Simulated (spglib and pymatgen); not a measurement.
## Lu₃GaC: a form to analyse

The cell below is in an arbitrary setting: basis, origin, orientation and order of atoms are not standard.

```cif
data_CGaLu3
_chemical_formula_sum 'C1 Ga1 Lu3'
_space_group_name_H-M_alt 'P 1'
_space_group_IT_number 1
_cell_length_a 6.62665
_cell_length_b 8.11596
_cell_length_c 6.62665
_cell_angle_alpha 35.264
_cell_angle_beta 60.000
_cell_angle_gamma 35.264
loop_
_space_group_symop_operation_xyz
  'x, y, z'
loop_
_atom_site_label
_atom_site_type_symbol
_atom_site_fract_x
_atom_site_fract_y
_atom_site_fract_z
_atom_site_occupancy
C1 C 0.39314 0.36470 0.87159 1
Ga1 Ga 0.39314 0.86470 0.87159 1
Lu1 Lu 0.39314 0.86470 0.37159 1
Lu2 Lu 0.89314 0.86470 0.37159 1
Lu3 Lu 0.89314 0.86470 0.87159 1
```

### Question
Reduce this cell to its standard setting and name the space group.

### Answer
Cubic, point group m-3m, Pearson symbol cP5, anti-perovskite structure; the primitive cell holds 5 atoms. Sites, in one of the equivalent choices of origin:

Space group Pm-3m (No. 221); a = 4.686 Å, b = 4.686 Å, c = 4.686 Å, α = 90.00°, β = 90.00°, γ = 90.00°

| atom | site | symmetry | x | y | z |
|---|---|---|---|---|---|
| Lu | 3d | 4/mm.m | 0.0000 | 0.0000 | 0.5000 |
| Ga | 1b | m-3m | 0.5000 | 0.5000 | 0.5000 |
| C | 1a | m-3m | 0.0000 | 0.0000 | 0.0000 |

The structure is the DFT-relaxed one (GGA, GGA+U or r2SCAN) of Materials Project entry mp-1206912. (spglib and pymatgen; tolerance 0.01 Å.)
